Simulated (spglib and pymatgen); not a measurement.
TbAgSn: a form to analyse

Space group P6₃mc (No. 186); a = b = 4.7079 Å, c = 7.4443 Å, α = β = 90.00°, γ = 120.00°

```csv
atom,site,symmetry,x,y,z
Tb,2a,3m.,0.0000,0.0000,0.2259
Ag,2b,3m.,0.3333,0.6667,0.0403
Sn,2b,3m.,0.3333,0.6667,0.4457
```

**Question.** List the spots of the zero-order Laue zone for the beam along [001].

**Answer.** one of each Friedel pair, out to 0.85 1/Å (kinematic intensities, thin crystal, no double diffraction; above 0.5 % of the strongest):

| hkl | g (1/Å) | d (Å) | I (%) |
|---|---|---|---|
| 100 | 0.245 | 4.077 | 1.3 |
| 1 -1 0 | 0.245 | 4.077 | 1.3 |
| 010 | 0.245 | 4.077 | 1.3 |
| 2 -1 0 | 0.425 | 2.354 | 100 |
| 110 | 0.425 | 2.354 | 100 |
| 1 -2 0 | 0.425 | 2.354 | 100 |
| 300 | 0.736 | 1.359 | 37 |
| 3 -3 0 | 0.736 | 1.359 | 37 |
| 030 | 0.736 | 1.359 | 37 |
| 4 -2 0 | 0.850 | 1.177 | 27 |
| 220 | 0.850 | 1.177 | 27 |
| 2 -4 0 | 0.850 | 1.177 | 27 |

Structure: Materials Project mp-31422, relaxed with DFT. Analysis: spglib and pymatgen, 0.01 Å.
